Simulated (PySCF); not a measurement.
Computed shifts of a molecule CH4GeO2, PBE/pcSseg-1 (PySCF), GIAO, gas phase, equivalent atoms averaged, in ppm (number of nuclei): ¹³C: 247.2 (1). ¹H: 12.79 (1), 5.48 (1), 5.26 (1), 0.85 (1). References: ¹⁷O against H2O (σ = 334.3 ppm); ¹³C against TMS (σ = 182.0 ppm); ⁷³Ge against GeH4 (σ = 1614.4 ppm); ¹H against TMS (σ = 31.49 ppm), references at their B3LYP-D3(BJ)/def2-TZVP geometries, non-relativistic. Geometry: B3LYP-D3(BJ)/def2-SVP. One conformer was computed; it need not be the lowest.

**Question.** Pick the molecule that these values belong to.
(A) O=[CH][GeH2][OH]
(B) O=[C](O)[GeH3]
(C) C[O][Ge][OH]
(D) O=C[O][GeH3]

**Answer.** A, O=[CH][GeH2][OH]
